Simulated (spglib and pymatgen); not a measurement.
Space group P2₁/c (No. 14); a = 8.297 Å, b = 14.127 Å, c = 7.282 Å, α = γ = 90.00°, β = 103.92°

```csv
atom,site,symmetry,x,y,z
Cs,4e,1,0.2548,0.0797,0.2887
Al,4e,1,0.1782,0.7270,0.1529
Te,4e,1,0.5482,0.3207,0.3532
Te,4e,1,0.0038,0.3289,0.1731
Te,4e,1,0.7191,0.0715,0.1572
```

Question: Generate every atomic position in the conventional cell.

Answer: 20 atoms, in fractional coordinates:

| atom | x | y | z |
|---|---|---|---|
| Cs | 0.2548 | 0.0797 | 0.2887 |
| Cs | 0.2548 | 0.4203 | 0.7887 |
| Cs | 0.7452 | 0.5797 | 0.2113 |
| Cs | 0.7452 | 0.9203 | 0.7113 |
| Al | 0.1782 | 0.7270 | 0.1529 |
| Al | 0.1782 | 0.7730 | 0.6529 |
| Al | 0.8218 | 0.2270 | 0.3471 |
| Al | 0.8218 | 0.2730 | 0.8471 |
| Te | 0.4518 | 0.6793 | 0.6468 |
| Te | 0.4518 | 0.8207 | 0.1468 |
| Te | 0.5482 | 0.1793 | 0.8532 |
| Te | 0.5482 | 0.3207 | 0.3532 |
| Te | 0.0038 | 0.1711 | 0.6731 |
| Te | 0.0038 | 0.3289 | 0.1731 |
| Te | 0.9962 | 0.6711 | 0.8269 |
| Te | 0.9962 | 0.8289 | 0.3269 |
| Te | 0.2809 | 0.5715 | 0.3428 |
| Te | 0.2809 | 0.9285 | 0.8428 |
| Te | 0.7191 | 0.0715 | 0.1572 |
| Te | 0.7191 | 0.4285 | 0.6572 |

Structure: Materials Project mp-1189272, relaxed with DFT. By spglib and pymatgen, symprec 0.01 Å.
